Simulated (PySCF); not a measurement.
ReO₂F, SMILES [O]=[Re](=[O])[F] (connectivity only; charge and spin as stated), neutral, multiplicity 3. Atoms are numbered in the order given.

```xyz
4

Re     0.0000     0.0000    -0.0396
O      0.0000     1.4965    -0.8569
O      0.0000    -1.4965    -0.8569
F      0.0000     0.0000     1.8537
```
Charge 0, spin multiplicity 3.

Geometry: B3LYP-D3(BJ)/def2-TZVP. The spin state was assumed, not searched. The def2 effective core potentials stand for the cores of Re; spin–orbit coupling is left out.

Level of theory: r2SCAN/def2-TZVPD run with PySCF.

Mulliken values depend strongly on the basis, most of all with diffuse functions as here. ESP charges are fitted to the potential on shells at 1.4 to 2.0 van der Waals radii. Atomic charges (e):

| atom | ESP fit | Mulliken | Mulliken spin |
|---|---|---|---|
| Re1 | ? | 1.53 | 2.07 |
| O2 | ? | -0.53 | -0.04 |
| O3 | ? | -0.53 | -0.04 |
| F4 | ? | -0.48 | 0.02 |

Q: Fill in the missing entries. (Estimate from the structure and the level; the computed values follow.)

A: 
- Re1, ESP fit: 1.09
- O2, ESP fit: -0.39
- O3, ESP fit: -0.39
- F4, ESP fit: -0.30
